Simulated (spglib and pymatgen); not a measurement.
```cif
data_Ga6Ti2
_chemical_formula_sum 'Ti2 Ga6'
_space_group_name_H-M_alt 'I4/mmm'
_space_group_IT_number 139
_space_group_name_Hall '-I 4 2'
_cell_length_a 3.76086
_cell_length_b 3.76086
_cell_length_c 8.73687
_cell_angle_alpha 90.000
_cell_angle_beta 90.000
_cell_angle_gamma 90.000
loop_
_atom_site_label
_atom_site_type_symbol
_atom_site_symmetry_multiplicity
_atom_site_Wyckoff_symbol
_atom_site_fract_x
_atom_site_fract_y
_atom_site_fract_z
_atom_site_occupancy
Ti1 Ti 2 a 0.00000 0.00000 0.00000 1
Ga1 Ga 4 d 0.00000 0.50000 0.25000 1
Ga2 Ga 2 b 0.00000 0.00000 0.50000 1
```

Problem. Compute the powder pattern for neutron radiation (λ = 1.5401 Å).

Solution. Simulated powder pattern, neutron, λ = 1.5401 Å (kinematic, ideal powder, no thermal factors, coherent scattering alone; the 30 strongest lines at most, above 1 %, up to 2θ = 90°):

| 2θ (°) | d (Å) | I/Imax (%) | hkl |
|---|---|---|---|
| 20.31 | 4.368 | 30 | (002) |
| 25.76 | 3.454 | 76 | (101) |
| 33.66 | 2.659 | 23 | (110) |
| 39.07 | 2.303 | 35 | (103) |
| 39.63 | 2.272 | 100 | (112) |
| 41.29 | 2.184 | 23 | (004) |
| 48.35 | 1.880 | 35 | (200) |
| 52.95 | 1.727 | 21 | (202) |
| 54.29 | 1.688 | 20 | (114) |
| 55.58 | 1.652 | 38 | (211) |
| 58.15 | 1.585 | 18 | (105) |
| 63.84 | 1.456 | 31 | (213) |
| 63.85 | 1.456 | 3.9 | (006) |
| 65.42 | 1.425 | 44 | (204) |
| 70.78 | 1.330 | 20 | (220) |
| 74.16 | 1.277 | 37 | (116) |
| 74.51 | 1.272 | 13 | (222) |
| 76.71 | 1.241 | 12 | (301) |
| 78.91 | 1.212 | 23 | (215) |
| 80.70 | 1.189 | 11 | (310) |
| 81.09 | 1.185 | 11 | (107) |
| 83.94 | 1.151 | 11 | (303) |
| 83.96 | 1.151 | 11 | (206) |
| 84.30 | 1.148 | 65 | (312) |
| 85.38 | 1.136 | 32 | (224) |
| 89.68 | 1.092 | 7.7 | (008) |

Structure: Materials Project mp-2731, relaxed with DFT. (spglib and pymatgen; tolerance 0.01 Å.)
